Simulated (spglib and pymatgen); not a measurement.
Simulated powder pattern, Co Kα, λ = 1.79026 Å (kinematic, ideal powder, no thermal factors, no anomalous dispersion; the 14 strongest lines at most, above 1 %, up to 2θ = 90°):

| 2θ (°) | I/Imax (%) |
|---|---|
| 21.18 | 63 |
| 21.74 | 14 |
| 22.09 | 31 |
| 34.59 | 41 |
| 35.34 | 100 |
| 35.79 | 97 |
| 36.45 | 44 |
| 42.35 | 21 |
| 51.13 | 37 |
| 51.22 | 24 |
| 62.47 | 13 |
| 63.28 | 19 |
| 64.60 | 22 |
| 65.46 | 21 |

Problem. To which candidate does the pattern belong?
(A) Ca2LaTaO6, Pc (No. 7), a = 5.6650 Å, b = 5.9136 Å, c = 9.9272 Å, α = γ = 90.00°, β = 124.61°
(B) NaLa2TaO6, P2₁/c (No. 14), a = 5.7244 Å, b = 6.0215 Å, c = 9.9913 Å, α = γ = 90.00°, β = 123.99°
(C) Na3La2(BO3)3, Amm2 (No. 38), a = 5.1831 Å, b = 11.3865 Å, c = 7.3549 Å, α = β = γ = 90.00°
(D) Na2La2Ti3O10, I4/mmm (No. 139), a = b = 3.8714 Å, c = 28.8784 Å, α = β = γ = 90.00°

Solution. B, NaLa2TaO6, P2₁/c (No. 14), a = 5.7244 Å, b = 6.0215 Å, c = 9.9913 Å, α = γ = 90.00°, β = 123.99°

Other candidates: Na3La2(BO3)3, DFT-relaxed, Materials Project mp-560129; Na2La2Ti3O10, DFT-relaxed, Materials Project mp-6144; Ca2LaTaO6, DFT-relaxed, Materials Project mp-1227477.

Coordinates from mp-13019 of the Materials Project (computed, not measured). By spglib and pymatgen, symprec 0.01 Å.
